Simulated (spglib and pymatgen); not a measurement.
Space group Pmm2 (No. 25); a = 3.879 Å, b = 4.017 Å, c = 10.300 Å, α = 90.00°, β = 90.00°, γ = 90.00°

```json
[
 {"atom": "Er", "site": "1d", "symmetry": "mm2", "x": "0.5000", "y": "0.5000", "z": "0.3618"},
 {"atom": "Er", "site": "1b", "symmetry": "mm2", "x": "0.0000", "y": "0.5000", "z": "0.8564"},
 {"atom": "Er", "site": "1a", "symmetry": "mm2", "x": "0.0000", "y": "0.0000", "z": "0.1422"},
 {"atom": "Er", "site": "1c", "symmetry": "mm2", "x": "0.5000", "y": "0.0000", "z": "0.6409"},
 {"atom": "Si", "site": "1d", "symmetry": "mm2", "x": "0.5000", "y": "0.5000", "z": "0.0674"},
 {"atom": "Ni", "site": "1b", "symmetry": "mm2", "x": "0.0000", "y": "0.5000", "z": "0.5704"},
 {"atom": "Ni", "site": "1a", "symmetry": "mm2", "x": "0.0000", "y": "0.0000", "z": "0.4300"},
 {"atom": "Ni", "site": "1c", "symmetry": "mm2", "x": "0.5000", "y": "0.0000", "z": "0.9310"}
]
```

All Er atoms are moved by 0.15 Å along [110], the rest is kept.

**Question.** What space group results, and how do the sites split?

**Answer.** Triclinic, point group 1 (order 1, from 4), Pearson symbol aP8. Sites in one of the equivalent settings:

Space group P1 (No. 1); a = 3.879 Å, b = 4.017 Å, c = 10.300 Å, α = β = γ = 90.00°

```json
[
 {"atom": "Er", "site": "1a", "symmetry": "1", "x": "0.5269", "y": "0.5269", "z": "0.3618"},
 {"atom": "Er", "site": "1a", "symmetry": "1", "x": "0.0269", "y": "0.5269", "z": "0.8564"},
 {"atom": "Er", "site": "1a", "symmetry": "1", "x": "0.0269", "y": "0.0269", "z": "0.1422"},
 {"atom": "Er", "site": "1a", "symmetry": "1", "x": "0.5269", "y": "0.0269", "z": "0.6409"},
 {"atom": "Si", "site": "1a", "symmetry": "1", "x": "0.5000", "y": "0.5000", "z": "0.0674"},
 {"atom": "Ni", "site": "1a", "symmetry": "1", "x": "0.0000", "y": "0.5000", "z": "0.5704"},
 {"atom": "Ni", "site": "1a", "symmetry": "1", "x": "0.0000", "y": "0.0000", "z": "0.4300"},
 {"atom": "Ni", "site": "1a", "symmetry": "1", "x": "0.5000", "y": "0.0000", "z": "0.9310"}
]
```

The structure is the DFT-relaxed one (GGA, GGA+U or r2SCAN) of Materials Project entry mp-1225662. Worked out with spglib and pymatgen to 0.01 Å.
